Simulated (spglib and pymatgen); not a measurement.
# V$_{6}$SiSn structure problem

An unreduced description of a crystal follows.

```
CELL_PARAMETERS angstrom
      0.00000     0.00000    -4.84272
      0.00000    -4.84272     4.84272
     -4.84272    -4.84272     0.00000
ATOMIC_POSITIONS crystal
  Si 0.72314 0.15467 0.89349
  Sn 0.22314 0.15467 0.39349
  V  0.45776 0.88929 0.65887
  V  0.98852 0.65467 0.39349
  V  0.98852 0.92005 0.89349
  V  0.45776 0.38929 0.89349
  V  0.98852 0.42005 0.12811
  V  0.45776 0.65467 0.39349
```

Reduce this cell to its standard setting and name the space group.

Cubic, point group m-3, Pearson symbol cP8; the primitive cell holds 8 atoms. Sites, in one of the equivalent choices of origin:

Space group Pm-3 (No. 200); a = 4.8427 Å, b = 4.8427 Å, c = 4.8427 Å, α = 90.00°, β = 90.00°, γ = 90.00°

```
atom  site  symmetry       x       y       z
----  ----  --------  ------  ------  ------
V       6f     mm2..  0.0000  0.5000  0.2654
Si      1b      m-3.  0.5000  0.5000  0.5000
Sn      1a      m-3.  0.0000  0.0000  0.0000
```

Coordinates from mp-1216430 of the Materials Project (computed, not measured). By spglib and pymatgen, symprec 0.01 Å.
